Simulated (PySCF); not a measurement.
Gas-phase reaction: 2 Si + Cl₂ = 2 SiCl

Method: PySCF energies plus ideal-gas RRHO corrections (1 bar). 'Table' is the NASA 1993 thermochemical table (part measured, part estimated). After a fit of one offset per element over all species, the range-separated, M06-2X, PBE0/def2-QZVP and CCSD(T)/def2-TZVPP enthalpies, where run, lie to one side of the table for SiCl (-55 kJ/mol): a fault of the table's entry, another state or a shared error of the levels is possible; this was not checked at source. † marks an energy on the PBE0/def2-TZVP geometry and frequencies; other levels use their own. Open shells (unrestricted): Si (multiplicity 3), SiCl (multiplicity 2); the rest are closed-shell singlets. Spin-orbit splitting is ignored; it lowers the true energy and changes the entropy of Si, SiCl. For this reaction the table lies outside the span of B3LYP, CCSD(T), M06-2X, MP2, PBE0, r2SCAN, ωB97M-V, ωB97X-V in their largest bases here; which side is off was not settled. The table's entry may be an old estimate for SiCl (not checked at source).

BLYP/def2-TZVP† gives ΔH°(298 K) = -606.7 kJ.

Q: What does PBE0/def2-TZVP give, and where does the table lie?

A: PBE0/def2-TZVP: -610.9 kJ. Table: -503.3 kJ.
